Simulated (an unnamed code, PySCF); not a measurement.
Gas-phase reaction (SMILES): F[Si](F)(F)Cl + F (HF) -> F[Si](F)(F)F [tetrafluorosilane] + Cl (HCl); hydrogen fluoride cleaves one Si-Cl bond, a model of a ligand-exchange step.

Each molecule is optimised on its own at B3LYP-D3(BJ)/def2-TZVP (unnamed code). Cores are frozen in the correlated levels unless marked. Spin-orbit coupling is left out. No relativistic terms. CBS marks a two-point X^-3 extrapolation of the correlation energy; Hartree-Fock from the larger set. [CCSD(T)-MP2]/basis is that difference in the basis named. Thermal terms are rigid-rotor harmonic-oscillator values from B3LYP-D3(BJ) frequencies (unnamed code or PySCF) at 298.15 K and 1 atm. 1 Eh = 627.5095 kcal/mol.

| species | E, RI-MP2/CBS(aug-cc-pV(T+d)Z,aug-cc-pV(Q+d)Z)+[CCSD(T)-MP2]/aug-cc-pV(T+d)Z (unnamed code) (Eh) | E, wB97X-V/def2-TZVPD (unnamed code) (Eh) | H - E (Eh) |
|---|---|---|---|
| F[Si](F)(F)Cl | -1048.49307 | -1049.43339 | 0.01742 |
| F (HF) | -100.39388 | -100.45520 | 0.01259 |
| F[Si](F)(F)F | -688.52919 | -689.15908 | 0.01842 |
| Cl (HCl) | -460.37874 | -460.74931 | 0.01000 |

Work out ΔE and ΔH at 298.15 K at the first level, then ΔH at the second.


1. ΔE = [(-688.52919) + (-460.37874)] - [(-1048.49307) + (-100.39388)] = -0.02098 Eh = -13.2 kcal/mol at RI-MP2/CBS(aug-cc-pV(T+d)Z,aug-cc-pV(Q+d)Z)+[CCSD(T)-MP2]/aug-cc-pV(T+d)Z.
2. The terms H - E add up to -0.00159 Eh, so ΔH = (-0.02098 + (-0.00159))×627.5095 = -14.2 kcal/mol.
3. At wB97X-V/def2-TZVPD the same steps give ΔE = -12.4 and ΔH = -13.4 kcal/mol, a shift of +0.8 from the first level.
4. These values are not checked against measurement here, since the tables used lack a sound gas-phase enthalpy of formation for at least one species.
